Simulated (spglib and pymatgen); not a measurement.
TePb₂S structure problem

A powder of TePb₂S is trigonal.

Simulated powder pattern, Cu Kα1, λ = 1.54056 Å (kinematic, ideal powder, no thermal factors, no anomalous dispersion; the 18 strongest lines at most, above 1 %, up to 2θ = 90°):

```json
[
 {"2θ (°)": "23.45", "I/Imax (%)": "6.2"},
 {"2θ (°)": "24.50", "I/Imax (%)": "8.0"},
 {"2θ (°)": "24.51", "I/Imax (%)": "28"},
 {"2θ (°)": "28.37", "I/Imax (%)": "100"},
 {"2θ (°)": "30.98", "I/Imax (%)": "9.8"},
 {"2θ (°)": "40.56", "I/Imax (%)": "35"},
 {"2θ (°)": "40.57", "I/Imax (%)": "40"},
 {"2θ (°)": "47.97", "I/Imax (%)": "14"},
 {"2θ (°)": "50.23", "I/Imax (%)": "5.4"},
 {"2θ (°)": "50.25", "I/Imax (%)": "21"},
 {"2θ (°)": "56.15", "I/Imax (%)": "7.7"},
 {"2θ (°)": "58.71", "I/Imax (%)": "12"},
 {"2θ (°)": "60.19", "I/Imax (%)": "4.9"},
 {"2θ (°)": "66.46", "I/Imax (%)": "14"},
 {"2θ (°)": "66.47", "I/Imax (%)": "18"},
 {"2θ (°)": "73.80", "I/Imax (%)": "12"},
 {"2θ (°)": "73.80", "I/Imax (%)": "7.0"},
 {"2θ (°)": "87.79", "I/Imax (%)": "4.7"}
]
```

Question: What lattice and cell parameters give these lines?

Answer: Centring R, a = b = 4.444 Å, c = 21.780 Å, α = β = 90.00°, γ = 120.00°. Lines: 23.45° (1 0 -1 1), 24.50° (0006), 24.51° (0 1 -1 2), 28.37° (1 0 -1 4), 30.98° (0 1 -1 5), 40.56° (0 1 -1 8), 40.57° (1 1 -2 0), 47.97° (1 1 -2 6)+(2 0 -2 2), 50.23° (0 0 0 12), 50.25° (0 2 -2 4), 56.15° (1 1 -2 9)+(0 2 -2 7), 58.71° (2 0 -2 8), 60.19° (1 0 -1 13), 66.46° (1 1 -2 12), 66.47° (2 1 -3 4), 73.80° (1 2 -3 8), 73.80° (3 0 -3 0), 87.79° (2 2 -4 0). The structure behind the pattern has space group R-3m, hexagonal axes (No. 166); the lines alone need not fix it.

Structure: Materials Project mp-1217283, relaxed with DFT. By spglib and pymatgen, symprec 0.01 Å.
